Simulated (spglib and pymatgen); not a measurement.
Ho₂Re₂Si₂C: monoclinic, a = 10.9243 Å, b = 3.9835 Å, c = 6.9117 Å, α = 90.00°, β = 127.46°, γ = 90.00°.

**Question.** Give the spacings of the planes (0 1 -1) and (1 -1 1) and the angle between them.

**Answer.** d(0 1 -1) = 3.223 Å, d(1 -1 1) = 2.720 Å, angle between normals 163.0°; both lie in the zone [0 -1 -1].

**Question.** Compute d for (0 3 -1) and (112) and their interplanar angle.

**Answer.** d(0 3 -1) = 1.291 Å, d(112) = 1.960 Å, angle between normals 73.9°; both lie in the zone [7 -1 -3].

**Question.** Give the spacings of the planes (3 1 -1) and (3 -1 0) and the angle between them.

**Answer.** d(3 1 -1) = 2.680 Å, d(3 -1 0) = 2.339 Å, angle between normals 83.4°; both lie in the zone [-1 -3 -6].

Structure: Materials Project mp-1025320, relaxed with DFT. (spglib and pymatgen; tolerance 0.01 Å.)
